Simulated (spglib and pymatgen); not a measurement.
## Dy$_{2}$B$_{4}$C in Immm

```cif
data_C2B8Dy4
_chemical_formula_sum 'Dy4 B8 C2'
_space_group_name_H-M_alt 'Immm'
_space_group_IT_number 71
_space_group_name_Hall '-I 2 2'
_cell_length_a 3.27195
_cell_length_b 6.57706
_cell_length_c 7.53884
_cell_angle_alpha 90.000
_cell_angle_beta 90.000
_cell_angle_gamma 90.000
loop_
_atom_site_label
_atom_site_type_symbol
_atom_site_symmetry_multiplicity
_atom_site_Wyckoff_symbol
_atom_site_fract_x
_atom_site_fract_y
_atom_site_fract_z
_atom_site_occupancy
Dy1 Dy 4 i 0.00000 0.00000 0.23354 1
B1 B 4 g 0.00000 0.36591 0.00000 1
B2 B 4 h 0.50000 0.22666 0.00000 1
C1 C 2 b 0.50000 0.00000 0.00000 1
```

**Question.** Do the factor-group analysis of the Γ-point phonons.

**Answer.** Point group mmm, 7 atoms in the primitive cell, 21 modes. Γ = 3Ag + 2B1g + B2g + 3B3g + 4B1u + 4B2u + 4B3u. Acoustic: B1u + B2u + B3u. IR active: 3B1u + 3B2u + 3B3u. Raman active: 3Ag + 2B1g + B2g + 3B3g. Silent: none. (Labels as in phonopy's character tables, standard setting.)

**Question.** Which tensor components does the point group allow?

**Answer.** 
| Property | Value |
|---|---|
| Point group | mmm |
| Centre of inversion | yes |
| Chiral (Sohncke) group | no |
| Spontaneous polarisation | forbidden |
| Dielectric tensor | 3 independent; non-zero ε11, ε22, ε33 |
| Piezoelectric tensor | all zero |
| Elastic tensor | 9 independent; non-zero C11, C12, C13, C22, C23, C33, C44, C55, C66 |

(Cartesian frame: a along x, b in the xy plane; Voigt indices.)

The structure is the DFT-relaxed one (GGA, GGA+U or r2SCAN) of Materials Project entry mp-568541. (spglib and pymatgen; tolerance 0.01 Å.)
